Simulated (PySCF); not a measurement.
C2H11FSi3, SMILES F[C@@H]([SiH3])[SiH2]C[SiH3].

The structure is a stationary point at B3LYP-D3(BJ)/def2-SVP. The structure was generated by enumeration; whether it is a known compound was not checked. Other conformers were not sampled.

Level of theory: PBE/def2-TZVP run with PySCF.

Computed frontier levels, gap, dipole moment:
* **highest occupied level**: -6.79 eV
* **lowest empty level**: -0.99 eV
* **orbital gap**: 5.79 eV
* **dipole moment**: 1.89 D
* **quadrupole, principal values (traceless, Buckingham form, about the centre of nuclear charge)**: -6.72, 1.37, 5.35 D·Å
